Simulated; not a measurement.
Rows from a G0W0 calculation on Boron (R-3m, 12 atoms a cell) (G0W0 on LDA, plane waves, PAW; 4×4×4 mesh, 564 empty bands, screening to 200 eV), in eV. Spin-orbit coupling is left out.

```tsv
row	Σx	Σc	Vxc	Z
A	-8.53	-4.49	-13.45	0.79
B	-15.38	0.57	-14.57	0.79
C	-15.48	0.77	-14.45	0.79
D	-8.19	-3.80	-12.24	0.80
E	-7.92	-4.50	-12.84	0.79
F	-7.31	-5.83	-13.66	0.76
```

**Question.** Which rows are filled states and which are empty ones, and how can one tell?

Filled: B and C. Empty: A, D, E and F. The sign of Σc tells: for a filled state bare exchange, which holds its interaction with itself, lies below Vxc (Σx − Vxc is -0.8 eV or lower here) and screening gives part back as a positive Σc. For an empty state Σx lies above Vxc (+4.1 eV or more) and the Coulomb hole leaves Σc negative.

Cost of the run (G0W0, LDA, B, 12 atoms, k-mesh 4×4×4, cutoff 420 eV, 564 empty bands, screening cutoff 200 eV, contour deformation): 19 s of wall time on 1 × NVIDIA H100 80GB HBM3 (shared by up to 3 runs) with 3 threads of AMD EPYC 7R13 (Zen 3), shared host.

[Paths, hosts, dates, memory and timing lines, banners, echoed tables and standing remarks are left out of the program output.]

[Logs are printed without paths, hosts, clocks, repeated set-up lines and the standing remarks that a program may print on its own settings, such as how far it seeks lower states.]

[Runs of the session that timed out or met a known fault of the program may be left out.]

[Cells called generated may have been cut or substituted from an entry of the Crystallography Open Database or the Materials Project.]

[Hosts, paths, dates, database ids (printed as entryN), source tags and the programs' standing remarks are cut or masked in the printed files.]
